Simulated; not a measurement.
## Step by step: energy of one form of Ta over another

We look at the energy of one form of Ta over another. The value is E(A) − E(B), in meV per atom.

A: Ta (fcc, Fm-3m), 1 atom in the cell; this is a structure built by hand that this text hasn't matched to a measured one.
```xyz
1
Lattice="0.0000 2.1120 2.1120 2.1120 0.0000 2.1120 2.1120 2.1120 0.0000" Properties=species:S:1:pos:R:3 pbc="T T T"
Ta     0.0000     0.0000     0.0000
```

B: Ta (bcc, Im-3m), 1 atom in the cell. Conventional cell: a = b = c = 3.3204 Å, α = β = γ = 90.00°.

The program with PAW potentials; structures come from PBE relaxations, nuclei static, no net charge. The program runs with its default PAW set. Other levels take these structures. The lattices are those relaxed with PBE, so at other levels the solids can be strained, which adds to the spread. A dispersion term (D3(BJ), or D4 for r2SCAN) was computed beside these levels and is taken off wherever the name lacks it. Spin-orbit coupling is left out. No phonons were computed, so the higher form may be unstable once its symmetry is let go.

Total energies of the cells in eV, at zero smearing width. They compare only within one column; the weights balance every element.

| cell | atoms | weight | r2SCAN | PBEsol |
|---|---|---|---|---|
| A: Ta (fcc) | 1 | +1 | -9944.07458 | -9806.22016 |
| B: Ta (bcc) | 1 | −1 | -9944.31688 | -9806.48514 |

r2SCAN: (-9944.07458) − (-9944.31688) = 0.242 eV; dividing by the one atom gives 242 meV/atom.

PBEsol: (-9806.22016) − (-9806.48514) = 0.265 eV; dividing by the one atom gives 265 meV/atom.

What follows from the r2SCAN value: Against the thermal energy at 300 K, k_BT = 25.9 meV, the difference of 242.3 meV per atom is 9.4 k_BT. To turn the order at 1000 K, where k_BT = 86.2 meV, the higher one would need 2.8 k_B per atom more entropy.
